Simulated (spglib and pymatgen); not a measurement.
Hf6Be15Cu8: one structure

A powder of Hf₆Be₁₅Cu₈ is cubic.

Simulated powder pattern, Cu Kα, λ = 1.54184 Å (kinematic, ideal powder, no thermal factors, no anomalous dispersion; the 18 strongest lines at most, above 1 %, up to 2θ = 90°):

```csv
2θ (°),I/Imax (%)
16.08,53
22.82,16
28.04,95
35.50,80
40.07,34
42.62,100
46.61,75
49.62,13
55.27,14
59.92,22
60.57,16
64.98,23
69.84,32
72.80,25
74.55,19
79.15,7.9
79.72,8.3
88.18,15
```

Task: Index the lines and give the lattice centring and cell parameters.

Result: With 1/d² = (h² + k² + l²)/a², the values of sin²θ stand in the ratios 4 : 8 : 12 : 19 : 24 : 27 : 32 : 36 : 44 : 51 : 52 : 59 : 67 : 72 : 75 : 83 : 84 : 99. Centring F, a = b = c = 11.0239 Å, α = β = γ = 90.00°. Lines: 16.08° (200), 22.82° (220), 28.04° (222), 35.50° (331), 40.07° (422), 42.62° (511)+(333), 46.61° (440), 49.62° (600)+(442), 55.27° (622), 59.92° (551)+(711), 60.57° (640), 64.98° (553)+(731), 69.84° (733), 72.80° (822)+(660), 74.55° (555)+(751), 79.15° (753)+(911), 79.72° (842), 88.18° (771)+(933). The structure behind the pattern has space group Fm-3m (No. 225); the lines alone need not fix it.

Coordinates from mp-1212455 of the Materials Project (computed, not measured). By spglib and pymatgen, symprec 0.01 Å.
